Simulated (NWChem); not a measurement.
Isomers of CH6FNSi, each optimised at B3LYP/6-31G* with NWChem, gas phase unless a solvent is named. Flexible species stand in one conformer each, which need not be the lowest. Pople sets run with spherical d functions. Relative energies count from the lowest isomer at each level and are electronic, without zero-point energy, on those geometries.

A: NC[SiH2]F
B: CN[SiH2]F
C: N[SiH](F)C
D: N[SiH2]CF

```tsv
quantity	A	B	C	D
relative energy, B3LYP/6-31G* (kcal/mol)	37.5	16.7	0.0	63.6
relative energy, LDA (Slater exchange, VWN5)/def2-TZVP (kcal/mol)	39.7	20.6	0.0	64.3
relative energy, M06-2X/def2-TZVP (kcal/mol)	42.3	20.5	0.0	66.8
orbital gap (eV), B3LYP/6-31G*	6.74	8.12	8.80	7.38
SMD solvation free energy in water, B3LYP/6-31G* (kcal/mol)	-2.9	-0.4	-1.7	-2.0
```
